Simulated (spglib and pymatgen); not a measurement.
# La5(Sn5Ir2)2 structure problem

A powder of La5(Sn5Ir2)2 is tetragonal.

Simulated powder pattern, Cu Kα, λ = 1.54184 Å (kinematic, ideal powder, no thermal factors, no anomalous dispersion; the 18 strongest lines at most, above 1 %, up to 2θ = 90°):

```csv
2θ (°),I/Imax (%)
17.59,30
18.73,22
29.41,38
31.40,54
32.00,40
32.04,42
32.66,100
33.88,32
37.98,72
38.39,35
39.98,23
40.50,28
44.49,27
50.48,22
55.11,25
56.32,17
56.73,21
61.34,22
```

Problem. Assign Miller indices and find the cell.

Solution. Centring P, a = b = 14.262 Å, c = 4.738 Å, α = β = γ = 90.00°. Lines: 17.59° (220), 18.73° (001), 29.41° (321), 31.40° (401), 32.00° (510), 32.04° (411), 32.66° (331), 33.88° (421), 37.98° (002), 38.39° (610), 39.98° (620), 40.50° (540), 44.49° (621), 50.48° (512), 55.11° (612), 56.32° (622), 56.73° (542), 61.34° (841). The structure behind the pattern has space group P4/mbm (No. 127); the lines alone need not fix it.

Coordinates from mp-1198240 of the Materials Project (computed, not measured). By spglib and pymatgen, symprec 0.01 Å.
